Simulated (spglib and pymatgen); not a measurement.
Space group Immm (No. 71); a = 9.4928 Å, b = 9.5801 Å, c = 9.9346 Å, α = 90.00°, β = 90.00°, γ = 90.00°

```tsv
atom	site	symmetry	x	y	z
Y	8n	..m	0.2881	0.1815	0.0000
Y	8m	.m.	0.3071	0.0000	0.3120
Y	8l	m..	0.0000	0.1981	0.2092
Co	4g	m2m	0.0000	0.3821	0.0000
Co	4j	mm2	0.5000	0.0000	0.1090
Co	2a	mmm	0.0000	0.0000	0.0000
Bi	2c	mmm	0.0000	0.0000	0.5000
```

**Question.** Describe the stacking of atomic layers parallel to (001) and the surface mesh of an ideal cut.

**Answer.** Surface mesh 9.493 Å × 9.580 Å, angle 90.0°, area 90.94 Å². The stacking repeats (up to a lateral shift) every 4.967 Å. Layers (atoms within 0.1 Å grouped), per mesh:

```csv
layer,height (Å),atoms,gap to next (Å)
1,0.00,Co,0.79
2,0.79,Y2,0.21
3,1.00,Y2,0.81
4,1.81,Y2,0.21
5,2.02,Y2,0.79
6,2.80,Co,1.08
7,3.88,Bi Co3 Y4,1.08
```

The structure is the DFT-relaxed one (GGA, GGA+U or r2SCAN) of Materials Project entry mp-1207809. By spglib and pymatgen, symprec 0.01 Å.
